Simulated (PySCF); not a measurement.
Gas-phase reaction: 5 (CH3)3SiH → 3 CH3SiH3 + 2 (CH3)2Si + 2 C4H10 (n-butane)

Computed with PySCF and rigid-rotor harmonic-oscillator thermochemistry at 1 bar. † marks an energy on the PBE0/def2-TZVP geometry and frequencies. MP2 freezes the core. All species are closed-shell singlets. B3LYP is the form with VWN-RPA correlation. (CH3)2Si: computed as isolated molecules; such fragments, hydroxides, amides, oligomers or adducts are transient or little studied in the gas. MP2 isn't extrapolated to the basis-set limit.

BLYP/def2-TZVP† gives ΔH°(298 K) = 620 kJ.

What do ωB97X-V/def2-TZVP†, B3LYP/def2-TZVP†, MP2/def2-TZVPP† give?

ωB97X-V/def2-TZVP†: 717 kJ; B3LYP/def2-TZVP†: 654 kJ; MP2/def2-TZVPP†: 738 kJ. For scale, ΔH°(298 K) is 620 kJ at this level, 708 kJ at ωB97M-V/def2-TZVP†, and runs from 185 to 747 kJ over the 18 levels computed.
